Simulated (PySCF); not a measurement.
Gas-phase reaction: 2 SnF4 + O2 = 2 SnO + 4 F2

Energies from PySCF, thermal terms from the rigid-rotor harmonic-oscillator model, ideal gas at 1 bar. † marks an energy on the PBE0/def2-TZVP geometry and frequencies. MP2 and CCSD(T) freeze the core. Open shells (unrestricted): O2 (multiplicity 3); the rest are closed-shell singlets. Sn: scalar-relativistic def2 core potential, no spin-orbit coupling. MP2 isn't extrapolated to the basis-set limit; its ΔH°(298 K) is 2235.3 kJ in def2-SVP and 2209.8 kJ in def2-TZVPP. CCSD(T) isn't extrapolated to the basis-set limit; its ΔH°(298 K) is 2117.5 kJ in def2-SVP and 2160.7 kJ in def2-TZVPP. The harmonic model lacks anharmonicity and excited electronic states, which grow with temperature; levels with a mode under 35 cm⁻¹ are left out. Warning, large T1 diagnostic: SnO (CCSD(T)/def2-SVP†).

ΔH° and ΔS° at 298 K: CCSD(T)/def2-SVP† 2117 kJ, 418 J/K; M06-2X/def2-TZVP† 2376 kJ, 418 J/K; MP2/def2-SVP† 2235 kJ, 418 J/K.

Task: With the heat capacities included, give log10 K (1 bar) at 800, 1000, 1200, 1600, 2500 K from CCSD(T)/def2-SVP†, M06-2X/def2-TZVP†, MP2/def2-SVP†.

Result: 
```csv
T (K),CCSD(T)/def2-SVP†,M06-2X/def2-TZVP†,MP2/def2-SVP†
800,-116.9,-133.8,-124.6
1000,-89.5,-103.0,-95.6
1200,-71.2,-82.5,-76.4
1600,-48.5,-57.0,-52.4
2500,-24.2,-29.6,-26.7
```
